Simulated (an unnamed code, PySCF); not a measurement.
Gas-phase reaction (SMILES): CO[Si](O)(O)O [trihydroxy(methoxy)silane] + F (HF) → O[Si](O)(O)F [fluoro(trihydroxy)silane] + CO (CH4O) [methanol]; hydrogen fluoride cleaves one Si-O bond, a model of a ligand-exchange step.

Geometries: B3LYP-D3(BJ)/def2-TZVP minima from the unnamed code, one conformer each, not searched for the lowest. Valence correlation only, unless marked. No spin-orbit coupling. Non-relativistic. Basis-set limits of correlation are two-point, X^-3; Hartree-Fock from the larger set. Thermal terms are rigid-rotor harmonic-oscillator values from B3LYP-D3(BJ) frequencies (unnamed code or PySCF) at 298.15 K and 1 atm. 1 Eh = 627.5095 kcal/mol.

| species | E, CCSD(T)/CBS(cc-pV(T+d)Z,cc-pV(Q+d)Z) (unnamed code) (Eh) | E, PBE0-D4/def2-TZVPD (unnamed code + dftd4) (Eh) | H - E (Eh) |
|---|---|---|---|
| CO[Si](O)(O)O | -631.63412 | -631.99342 | 0.09575 |
| F (HF) | -100.39146 | -100.39487 | 0.01259 |
| O[Si](O)(O)F | -616.43007 | -616.76145 | 0.05355 |
| CO (CH4O) | -115.60979 | -115.64059 | 0.05533 |

### Question
Work out ΔE and ΔH at 298.15 K at the first level, then ΔH at the second.

### Answer

1. ΔE = [(-616.43007) + (-115.60979)] - [(-631.63412) + (-100.39146)] = -0.01428 Eh = -9.0 kcal/mol at CCSD(T)/CBS(cc-pV(T+d)Z,cc-pV(Q+d)Z).
2. The terms H - E add up to 0.00054 Eh, so ΔH = (-0.01428 + (0.00054))×627.5095 = -8.6 kcal/mol.
3. At PBE0-D4/def2-TZVPD the same steps give ΔE = -8.6 and ΔH = -8.3 kcal/mol, a shift of +0.3 from the first level.
4. These values are not checked against measurement here, since the tables used lack a sound gas-phase enthalpy of formation for at least one species.
